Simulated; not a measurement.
# Ba2PF (model structure): optical spectrum from first principles

Aim: the dielectric function of Ba2PF (model structure), and the optical constants that follow from it. The structure is a model built here, which may or may not match a known phase. It was built so: All N replaced by P in the R-3m structure of Ba2NF.

Main program and level: unnamed code; DFT, PBE, plane-wave PAW, default files, scalar-relativistic, independent-particle optical response without local fields.

## (1) The starting structure

It takes space group R-3m (No. 166, trigonal). Conventional cell: a = 4.255 Å, b = 4.255 Å, c = 21.188 Å, α = 90.00°, β = 90.00°, γ = 120.00°. Ba has 3 P at 2.93 Å and 3 F at 3.12 Å nearest. P has 6 Ba at 2.93 Å nearest. Nearest to F lie 6 Ba at 3.12 Å. All N replaced by P in the R-3m structure of Ba2NF. Farther neighbours and most contacts between anions are not listed.

Structure file:

```cif
data_structure
_symmetry_space_group_name_H-M 'P 1'
_symmetry_Int_Tables_number 1
_cell_length_a 7.4778
_cell_length_b 7.4778
_cell_length_c 7.4778
_cell_angle_alpha 33.060
_cell_angle_beta 33.060
_cell_angle_gamma 33.060
_cell_volume 110.75
loop_
_atom_site_label
_atom_site_type_symbol
_atom_site_fract_x
_atom_site_fract_y
_atom_site_fract_z
_atom_site_occupancy
Ba1 Ba 0.24236 0.24236 0.24236 1
Ba2 Ba 0.75764 0.75764 0.75764 1
P3 P 0.50000 0.50000 0.50000 1
F4 F 0.00000 0.00000 0.00000 1
```

## (2) Relaxation

The structure was built or cut out here, so it is relaxed before any spectrum is computed.

This step: DFT, PBE, plane-wave PAW, default files, scalar-relativistic, relaxation.

input.yaml

```yaml
crystal:
  lattice:
    - [2.12757986, 1.2283588, 7.06268977]
    - [-2.12757986, 1.2283588, 7.06268977]
    - [0.0, -2.4567176, 7.06268977]
  atoms:
    - { symbol: Ba, position: [0.24235998, 0.24235998, 0.24235998] }
    - { symbol: Ba, position: [0.75764002, 0.75764002, 0.75764002] }
    - { symbol: P, position: [0.5, 0.5, 0.5] }
    - { symbol: F, position: [0.0, 0.0, 0.0] }
kpoints:
  mp_grid: { grid: [6, 6, 6] }
scf:
  occupations: { method: fermi_dirac, width: 0.05 }
hamiltonian:
  xc: pbe
  pseudopotentials: { kind: paw }
output:
  forces: true
  stress: true
relax:
  f_tol: 0.02
  max_steps: 50
  cell: {}
```

Command:

```sh
$ dft run input.yaml --threads 2 --pin off --max-ram 5120MiB --backend cpu --events-out ev --progress --plain --runs-dir out
```

Numbers of over 12 decimals in the logs are rounded to 6 here.

Output:

```text
basis.fft_grid_basis auto: the FFT boxes are laid along the combinations [[1, 0, -1], [0, 1, -1], [0, 0, 1]] of the cell's own vectors, 4.255, 4.255 and 7.478 Å long. The dense box has 30×30×50 points. Along the cell's own vectors, as sized, it would have 50×50×50, 2.78 times as many. Of the 12 symmetry operations that the crystal satisfies within crystal.symmetry.tolerance (time reversal apart; of a slab, those that [...]
Engine: dft, x86_64-unknown-linux-gnu
Pseudopotentials: kind: paw
Pseudopotential: Ba, paw, valence charge 10, recommended cutoff 420 eV (normal), Ba.paw
Pseudopotential: P, paw, valence charge 5, recommended cutoff 420 eV (normal), P.paw
Pseudopotential: F, paw, valence charge 7, recommended cutoff 420 eV (normal), F.paw
Functional definition: PBE
  parameter kappa = 0.804
  parameter beta = 0.066725
  exchange = pbe_x(kappa = kappa, mu = beta*pi^2/3)
  correlation = pbe_c(beta = beta)
Crystal: 4 atoms, lattice volume = 110.747 Å³
Basis set: ecut = 420 eV, 2147 PW (Γ), FFT grids on a1−a3, a2−a3, a3, exchange–correlation on 60×60×100 points (8 copies of the dense FFT grid, shifted against one another)
Bands: 20, of which v1, the nominal top of the filled ones, is band 16 counted from 1 (15 counted from 0)
Symmetry: 12 space group operations
Space group: R-3m (ITA 166), of the structure as read, at distance tolerance 4.8e-5 Å
k-points: 32 of 216
Non-local potential: Ba, projectors of the file, l = 0: 3, l = 1: 2, l = 2: 2, l = 3: 2
Non-local potential: P, projectors of the file, l = 0: 2, l = 1: 2, l = 2: 2
Non-local potential: F, projectors of the file, l = 0: 2, l = 1: 2, l = 2: 1
PAW form: soft (Blöchl's): semilocal exchange-correlation on the pseudo side does not see the compensation charge
PAW one-centre angular grid: Ba, 194 points (default); XC on 64 Gauss nodes
PAW one-centre angular grid: P, 110 points (default); XC on 64 Gauss nodes
PAW one-centre angular grid: F, 110 points (default); XC on 64 Gauss nodes
Initial density: superposition of atomic densities (neutral atoms: chi_scale 0, normalization atom), corrected by the library's trained network
Initial wavefunctions: pseudopotential atomic-orbital guess
Functional: x = pbe(κ = 0.804, μ = 0.219515), c = pbe(β = 0.066725)
SCF iter   1: F=—  HF=-13467.811110 eV  |F-HF|=—  |Δ(HF+E_count)|=         —  Δρ=1.75e-3  dr2=2.67e-3  ethr=1.77e-3  ⟨swp⟩=8.8  Hψ=4086  notcnv=0
preconditioner: auto → Resta (q_TF=auto, 2.218 Å⁻¹)  ε∞=4.0  [insulator: Δε(μ)=1.239 eV  Ē_g=10.453 eV  σ=0.050 eV  W_gap=1.00  n_scr=22 (ndim 8)  ℏωp=18.0 eV  f_vac=0.028  D(μ)=0.00/eV (n_scr^D=0)  ε∞_Penn≈4.0]
SCF iter   2: F=—  HF=-13467.808827 eV  |F-HF|=—  |Δ(HF+E_count)|=   2.28e-3  Δρ=9.44e-4  dr2=8.18e-4  ethr=8.36e-6  ⟨swp⟩=2.1  Hψ=1411  notcnv=0
SCF iter   3: F=—  HF=-13467.808916 eV  |F-HF|=—  |Δ(HF+E_count)|=   8.93e-5  Δρ=1.97e-4  dr2=5.69e-5  ethr=2.56e-6  ⟨swp⟩=2.5  Hψ=1018  notcnv=0
SCF iter   4: F=—  HF=-13467.808914 eV  |F-HF|=—  |Δ(HF+E_count)|=   2.13e-6  Δρ=7.91e-5  dr2=7.95e-6  ethr=1.78e-7  ⟨swp⟩=3.0  Hψ=1058  notcnv=0
SCF iter   5: F=—  HF=-13467.808917 eV  |F-HF|=—  |Δ(HF+E_count)|=   2.60e-6  Δρ=2.75e-5  dr2=6.93e-7  ethr=2.48e-8  ⟨swp⟩=2.0  Hψ=1059  notcnv=0
SCF iter   6: F=—  HF=-13467.808917 eV  |F-HF|=—  |Δ(HF+E_count)|=   8.09e-8  Δρ=1.96e-5  dr2=3.31e-7  ethr=3.13e-10  ⟨swp⟩=5.2  Hψ=2787  notcnv=0
SCF iter   7: F=-13467.808917 eV  HF=-13467.808917 eV  |F-HF|=2.16e-8  |Δ(HF+E_count)|=   1.08e-8  Δρ=3.61e-6  dr2=2.09e-8  ethr=3.13e-10  ⟨swp⟩=3.8  Hψ=2542  notcnv=0
SCF 1 converged in 7 iterations: F = -13467.808917 eV  dr2 = 2.09e-8
  greatest PAW one-centre occupation: 0.956 electrons in one spin orbital (limit 2), on the Ba atom at site 1 (counted from 0), in its partial waves of l = 0
relax step   1: F+E_penalty+E_count = -13467.80891704 eV  Δ(F+E_penalty+E_count) = +0.000e0 eV  max|allowed force component| = 2.176e0 eV/Å  Δτ_max = 0.0000 Å  P = +8.118 GPa  Ω = 110.747 Å³  (7 SCF iters, dr2 threshold 1.00e-7 eV, accepted)
Crystal: 4 atoms, lattice volume = 117.560 Å³
Basis set: ecut = 420 eV, 2317 PW (Γ), FFT grids on a1−a3, a2−a3, a3, exchange–correlation on 60×60×100 points (8 copies of the dense FFT grid, shifted against one another)
Initial density: handed on by an earlier stage of this run
Initial wavefunctions: those handed on with the density
SCF iter   1: F=—  HF=-13468.704879 eV  |F-HF|=—  |Δ(HF+E_count)|=         —  Δρ=1.90e-2  dr2=1.81e0  ethr=3.10e-3  ⟨swp⟩=9.0  Hψ=4007  notcnv=0
preconditioner: auto → Kerker (q_TF=auto, 2.196 Å⁻¹)  [metal: Δε(μ)=0.161 eV  Ē_g=10.379 eV  σ=0.050 eV  W_gap=0.47  n_scr=22 (ndim 8)  ℏωp=17.5 eV  f_vac=0.004  D(μ)=0.55/eV (n_scr^D=2)]
SCF iter   2: F=—  HF=-13468.474875 eV  |F-HF|=—  |Δ(HF+E_count)|=   2.30e-1  Δρ=9.12e-3  dr2=5.85e-1  ethr=3.10e-3  ⟨swp⟩=2.6  Hψ=1059  notcnv=0
preconditioner: auto → Resta (q_TF=auto, 2.196 Å⁻¹)  ε∞=3.8  [insulator: Δε(μ)=0.458 eV  Ē_g=10.407 eV  σ=0.050 eV  W_gap=0.96  n_scr=22 (ndim 8)  ℏωp=17.5 eV  f_vac=0.007  D(μ)=0.05/eV (n_scr^D=0)  ε∞_Penn≈3.8]
SCF iter   3: F=—  HF=-13468.356356 eV  |F-HF|=—  |Δ(HF+E_count)|=   1.19e-1  Δρ=5.95e-3  dr2=5.74e-2  ethr=1.83e-3  ⟨swp⟩=3.9  Hψ=1294  notcnv=0
SCF iter   4: F=—  HF=-13468.344348 eV  |F-HF|=—  |Δ(HF+E_count)|=   1.20e-2  Δρ=4.05e-3  dr2=1.62e-2  ethr=1.79e-4  ⟨swp⟩=3.0  Hψ=1550  notcnv=0
SCF iter   5: F=—  HF=-13468.340128 eV  |F-HF|=—  |Δ(HF+E_count)|=   4.22e-3  Δρ=6.37e-4  dr2=6.63e-4  ethr=5.07e-5  ⟨swp⟩=2.1  Hψ=1208  notcnv=0
SCF iter   6: F=—  HF=-13468.340309 eV  |F-HF|=—  |Δ(HF+E_count)|=   1.81e-4  Δρ=1.79e-4  dr2=3.84e-5  ethr=2.07e-6  ⟨swp⟩=2.4  Hψ=1132  notcnv=0
SCF iter   7: F=—  HF=-13468.340371 eV  |F-HF|=—  |Δ(HF+E_count)|=   6.11e-5  Δρ=2.11e-5  dr2=7.87e-7  ethr=1.20e-7  ⟨swp⟩=2.0  Hψ=1066  notcnv=0
SCF iter   8: F=-13468.340372 eV  HF=-13468.340372 eV  |F-HF|=2.69e-8  |Δ(HF+E_count)|=   1.68e-6  Δρ=4.14e-6  dr2=5.17e-8  ethr=1.25e-9  ⟨swp⟩=5.7  Hψ=2948  notcnv=0
SCF 2 converged in 8 iterations: F = -13468.340372 eV  dr2 = 5.17e-8
  greatest PAW one-centre occupation: 0.955 electrons in one spin orbital (limit 2), on the Ba atom at site 1 (counted from 0), in its partial waves of l = 0
relax step   2: F+E_penalty+E_count = -13468.34037223 eV  Δ(F+E_penalty+E_count) = -5.315e-1 eV  max|allowed force component| = 2.236e-1 eV/Å  Δτ_max = 0.1969 Å  P = +0.642 GPa  Ω = 117.560 Å³  energy of the carried Pulay correction = -4.677e-3 eV  (8 SCF iters, dr2 threshold 4.00e-7 eV, accepted)
Crystal: 4 atoms, lattice volume = 119.911 Å³
Basis set: ecut = 420 eV, 2369 PW (Γ), FFT grids on a1−a3, a2−a3, a3, exchange–correlation on 60×60×100 points (8 copies of the dense FFT grid, shifted against one another)
iter 1 solved again at ethr=4.75e-5 eV; its pass at ethr=3.10e-3 eV (dr2=1.52e-2 eV) is discarded
SCF iter   1: F=—  HF=-13468.408355 eV  |F-HF|=—  |Δ(HF+E_count)|=         —  Δρ=3.76e-3  dr2=1.57e-2  ethr=4.75e-5  ⟨swp⟩=2.1  Hψ=5660  notcnv=0
preconditioner: auto → Resta (q_TF=auto, 2.189 Å⁻¹)  ε∞=3.7  [insulator: Δε(μ)=1.124 eV  Ē_g=10.490 eV  σ=0.050 eV  W_gap=1.00  n_scr=22 (ndim 8)  ℏωp=17.3 eV  f_vac=0.005  D(μ)=0.00/eV (n_scr^D=0)  ε∞_Penn≈3.7]
SCF iter   2: F=—  HF=-13468.407027 eV  |F-HF|=—  |Δ(HF+E_count)|=   1.33e-3  Δρ=2.29e-3  dr2=3.89e-3  ethr=4.75e-5  ⟨swp⟩=2.0  Hψ=1143  notcnv=0
SCF iter   3: F=—  HF=-13468.407233 eV  |F-HF|=—  |Δ(HF+E_count)|=   2.05e-4  Δρ=9.73e-4  dr2=1.38e-3  ethr=1.21e-5  ⟨swp⟩=2.0  Hψ=980  notcnv=0
SCF iter   4: F=—  HF=-13468.407529 eV  |F-HF|=—  |Δ(HF+E_count)|=   2.96e-4  Δρ=1.78e-4  dr2=4.39e-5  ethr=4.31e-6  ⟨swp⟩=2.2  Hψ=1129  notcnv=0
SCF iter   5: F=—  HF=-13468.407547 eV  |F-HF|=—  |Δ(HF+E_count)|=   1.77e-5  Δρ=4.07e-5  dr2=5.14e-6  ethr=1.37e-7  ⟨swp⟩=2.0  Hψ=1374  notcnv=0
SCF iter   6: F=-13468.407549 eV  HF=-13468.407548 eV  |F-HF|=4.54e-7  |Δ(HF+E_count)|=   1.09e-6  Δρ=1.52e-5  dr2=2.98e-7  ethr=1.25e-9  ⟨swp⟩=5.0  Hψ=3762  notcnv=0
SCF 3 converged in 6 iterations: F = -13468.407549 eV  dr2 = 2.98e-7
relax step   3: F+E_penalty+E_count = -13468.40754858 eV  Δ(F+E_penalty+E_count) = -6.718e-2 eV  max|allowed force component| = 8.709e-2 eV/Å  Δτ_max = 0.0190 Å  P = +0.117 GPa  Ω = 119.911 Å³  energy of the carried Pulay correction = -6.228e-3 eV  (6 SCF iters, dr2 threshold 4.00e-7 eV, accepted)
[...]
relax step   4: F+E_penalty+E_count = -13468.41034213 eV  Δ(F+E_penalty+E_count) = -2.794e-3 eV  max|allowed force component| = 4.181e-2 eV/Å  Δτ_max = 0.0115 Å  P = -0.039 GPa  Ω = 119.836 Å³  energy of the carried Pulay correction = -6.179e-3 eV  (6 SCF iters, dr2 threshold 4.00e-7 eV, accepted)
[...]
relax step   5: F+E_penalty+E_count = -13468.41133198 eV  Δ(F+E_penalty+E_count) = -9.899e-4 eV  max|allowed force component| = 3.216e-3 eV/Å  Δτ_max = 0.0105 Å  P = -0.054 GPa  Ω = 119.425 Å³  energy of the carried Pulay correction = -5.910e-3 eV  (6 SCF iters, dr2 threshold 1.09e-7 eV, accepted)
[...]
relax step   6: F+E_penalty+E_count = -13468.41152496 eV  Δ(F+E_penalty+E_count) = -1.930e-4 eV  max|allowed force component| = 5.133e-3 eV/Å  Δτ_max = 0.0017 Å  P = +0.003 GPa  Ω = 119.194 Å³  energy of the carried Pulay correction = -5.759e-3 eV  (6 SCF iters, dr2 threshold 7.78e-9 eV, accepted)
[...]
relax step   7: F+E_penalty+E_count = -13468.42669919 eV  Δ(F+E_penalty+E_count) = -1.517e-2 eV  max|allowed force component| = 4.465e-3 eV/Å  Δτ_max = 0.0000 Å  P = +0.218 GPa  Ω = 119.194 Å³  stress off target by 2.98e-1 GPa  SCF on the basis re-selected at this cell (its energy is not comparable with the rows above)  (7 SCF iters)
[...]
relax step   8: F+E_penalty+E_count = -13468.42717301 eV  Δ(F+E_penalty+E_count) = -4.738e-4 eV  max|allowed force component| = 8.754e-4 eV/Å  Δτ_max = 0.0002 Å  P = +0.025 GPa  Ω = 119.750 Å³  energy of the carried Pulay correction = -3.684e-4 eV  (5 SCF iters, dr2 threshold 2.23e-7 eV, accepted)
iter 1 solved again at ethr=3.67e-6 eV; its pass at ethr=3.10e-3 eV (dr2=1.18e-3 eV) is discarded
SCF iter   1: F=—  HF=-13468.427585 eV  |F-HF|=—  |Δ(HF+E_count)|=         —  Δρ=3.98e-5  dr2=4.59e-7  ethr=3.67e-6  ⟨swp⟩=2.5  Hψ=5598  notcnv=0
eigensolver tolerance schedule: the retry pair's looser diagonalisation over-reported the residual by 2560.24 of it (diagonalisation noise at an unbounded share of the residual, at the tolerance the schedule requests for it); recorded, not acted on — ethr = c·dr2/N_el stays at c = 1.0e-1
preconditioner: auto → Resta (q_TF=auto, 2.190 Å⁻¹)  ε∞=3.7  [insulator: Δε(μ)=1.130 eV  Ē_g=10.463 eV  σ=0.050 eV  W_gap=1.00  n_scr=22 (ndim 8)  ℏωp=17.3 eV  f_vac=0.000  D(μ)=0.00/eV (n_scr^D=0)  ε∞_Penn≈3.7]
SCF iter   2: F=—  HF=-13468.427573 eV  |F-HF|=—  |Δ(HF+E_count)|=   1.22e-5  Δρ=1.91e-5  dr2=2.34e-7  ethr=1.43e-9  ⟨swp⟩=3.7  Hψ=1519  notcnv=0
SCF iter   3: F=—  HF=-13468.427574 eV  |F-HF|=—  |Δ(HF+E_count)|=   5.12e-7  Δρ=1.01e-5  dr2=4.61e-8  ethr=7.31e-10  ⟨swp⟩=2.0  Hψ=824  notcnv=0
SCF iter   4: F=—  HF=-13468.427574 eV  |F-HF|=—  |Δ(HF+E_count)|=   1.43e-7  Δρ=2.27e-6  dr2=7.44e-9  ethr=1.44e-10  ⟨swp⟩=2.0  Hψ=1089  notcnv=0
SCF iter   5: F=—  HF=-13468.427574 eV  |F-HF|=—  |Δ(HF+E_count)|=   1.90e-9  Δρ=1.13e-6  dr2=1.63e-9  ethr=2.33e-11  ⟨swp⟩=2.0  Hψ=832  notcnv=0
SCF iter   6: F=—  HF=-13468.427574 eV  |F-HF|=—  |Δ(HF+E_count)|=   2.52e-9  Δρ=2.42e-7  dr2=1.51e-10  ethr=5.11e-12  ⟨swp⟩=2.0  Hψ=1058  notcnv=0
SCF iter   7: F=—  HF=-13468.427574 eV  |F-HF|=—  |Δ(HF+E_count)|=  8.73e-11  Δρ=1.41e-7  dr2=4.71e-11  ethr=1.00e-12  ⟨swp⟩=5.0  Hψ=2473  notcnv=0
SCF iter   8: F=-13468.427574 eV  HF=-13468.427574 eV  |F-HF|=1.09e-11  |Δ(HF+E_count)|=  1.82e-12  Δρ=3.26e-8  dr2=2.39e-12  ethr=1.00e-12  ⟨swp⟩=4.8  Hψ=2210  notcnv=0
SCF 9 converged in 8 iterations: F = -13468.427574 eV  dr2 = 2.39e-12
relax step   9: F+E_penalty+E_count = -13468.42757386 eV  Δ(F+E_penalty+E_count) = -4.009e-4 eV  max|allowed force component| = 1.119e-3 eV/Å  Δτ_max = 0.0000 Å  P = +0.027 GPa  Ω = 119.750 Å³  stress off target by 4.25e-2 GPa  SCF on the basis re-selected at this cell (its energy is not comparable with the rows above)  (8 SCF iters)
basis re-selected at this cell: Δ(F+E_penalty+E_count) = -4.009e-4 eV, ΔP = +0.002 GPa vs the last step (what re-selecting the basis moved, of the pressure what is left beyond the Pulay correction that the steps carried, after the strain that the cell walked since its last selection, with what the two solves' SCF thresholds leave and, on support functions, any second-order correction that the steps lacked; it is no m [...]
SCF converged after 8 iterations
Free energy (F): -13468.427574 eV
Harris-Foulkes:  -13468.427574 eV  (|F-HF|=1.09e-11)
Internal energy: -13468.427572 eV  (E = F + TS)
E sigma→0 (E₀):  -13468.427573 eV
Entropy (-TS):   -0.000002 eV (-0.000 meV/atom)
Fermi energy:    7.504079 eV
--- Per-component energies (eV) ---
  E_band       = -126.703780
  E_kinetic    = 613.769338
  E_local      = -1323.361162  (includes V_loc(G=0)·N_el)
  E_nonlocal   = 221.411227
  E_hartree    = 471.335346
  E_xc         = -479.268584
  E_vxc        = -436.575044  (∫ρ·V_xc dr)
  E_paw        = -11221.141739  (= ΣΔE_a)
  E_vpaw       = -144.620874  (= ΣTr[D̂ρ^β])
  E_aug_tail   = 0.002042  (compensation charges beyond the density's cutoff)
  E_ewald      = -1751.174040
  E_smearing   = -0.000002  (= −TS)
  E_closure    = 0.000000  (closes the sum)
  Σ components = -13468.427574   (vs F -13468.427574, Δ=0.00e0)
--- Forces (eV/Å), atoms counted from 1 ---
  atom   1  Ba     0.00000000     0.00000000    -0.00111942
  atom   2  Ba    -0.00000000    -0.00000000     0.00111942
  atom   3  P     -0.00000000     0.00000000     0.00000000
  atom   4  F      0.00000000     0.00000000     0.00000000
  max |Σ_I F_I| component: 1.16e-18 eV/Å
--- Stress (GPa, compression-positive) ---
        0.042504       0.000000      -0.000000
        0.000000       0.042504      -0.000000
       -0.000000      -0.000000      -0.003691
  P = ⅓ Tr σ = 0.0271 GPa (0.271 kbar)
--- Relaxed structure (7 steps of the walk, 7 accepted, 2 SCFs on fresh bases) ---
  F+E_penalty+E_count = -13468.42757386 eV   max|allowed force component| = 1.119e-3 eV/Å   (the final SCF, on the basis selected at the relaxed cell)
  cell:  # Å, volume = 119.7503 Å³
    - [2.254956, 1.301900, 6.798449]
    - [-2.254956, 1.301900, 6.798449]
    - [5.869250357801918e-18, -2.603799, 6.798449]
  atoms:
    - { symbol: Ba, position: [0.251883, 0.251883, 0.251883] }
    - { symbol: Ba, position: [0.748117, 0.748117, 0.748117] }
    - { symbol: P, position: [0.500000, 0.500000, 0.500000] }
    - { symbol: F, position: [0, 0, 0] }
```

It took 24 s on 2 threads of Intel Xeon Platinum 8488C (Sapphire Rapids), shared host; peak memory 0.48 GiB.

The steps of the relaxation:

```tsv
step	energy less that of the first step (eV)	largest force component (eV/Å)	pressure (GPa)	volume (Å³)
1	0.0000	2.1764	8.12	110.75
2	-0.5315	0.2236	0.64	117.56
3	-0.5986	0.0871	0.12	119.91
4	-0.6014	0.0418	-0.04	119.84
5	-0.6024	0.0032	-0.05	119.42
6	-0.6026	0.0051	0.00	119.19
7*	-0.6178	0.0045	0.22	119.19
8	-0.6183	0.0009	0.02	119.75
9*	-0.6187	0.0011	0.03	119.75
```

Relaxation steps marked * repeat the geometry before them on a plane-wave basis chosen anew for their cell, so energy and pressure can jump there.

Forces are held to the 12 operations that the run works with; a distortion that breaks them can't arise in this run.

```tsv
conventional cell, symmetrised	before	after	change
a (Å)	4.255	4.510	+6.0 %
b (Å)	4.255	4.510	+6.0 %
c (Å)	21.188	20.395	-3.7 %
volume (Å³/atom)	27.69	29.94	+8.1 %
```

The atoms that moved most (Å, as changes of fractional coordinates times the final cell):

```tsv
atom	dx	dy	dz	length
Ba1	0.000	0.000	0.194	0.194
Ba2	0.000	0.000	-0.194	0.194
```

The relaxed structure:

```xyz
4
Lattice="2.2550 1.3019 6.7984 -2.2550 1.3019 6.7984 0.0000 -2.6038 6.7984" Properties=species:S:1:pos:R:3 pbc="T T T"
Ba    0.0000    0.0000    5.1372
Ba    0.0000    0.0000   15.2581
P     0.0000    0.0000   10.1977
F     0.0000    0.0000    0.0000
```

The relaxation ends with a largest force component of 0.0011 eV/Å and a pressure of 0.03 GPa.

(Continued in part 2 of 3.)

[Logs are printed without paths, hosts, clocks, repeated set-up lines and the standing remarks that a program may print on its own settings, such as how far it seeks lower states.]

[Hosts, paths, dates, database ids (printed as entryN), source tags and the programs' standing remarks are cut or masked in the printed files.]
